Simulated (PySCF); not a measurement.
C₃H₄O₂, SMILES C(/O)=C/C=O. Geometry: ωB97X-D3(BJ)/def2-SVP. One conformer was computed; it need not be the lowest.

Computed equilibrium geometry at ωB97X-D3(BJ)/def2-SVP (PySCF confirms it by a frequency run) as a Z-matrix, and its point group (one conformer of several):
point group Cs.
```
C
C 1 1.3673
O 2 1.3117 1 124.21
H 3 1.0013 2 105.95 1 0.00
H 1 1.0905 2 120.59 3 -180.00
H 2 1.0980 3 113.75 4 -180.00
C 1 1.4452 5 120.90 2 -180.00
O 7 1.2334 1 123.26 5 180.00
H 7 1.1133 8 119.06 4 180.00
```
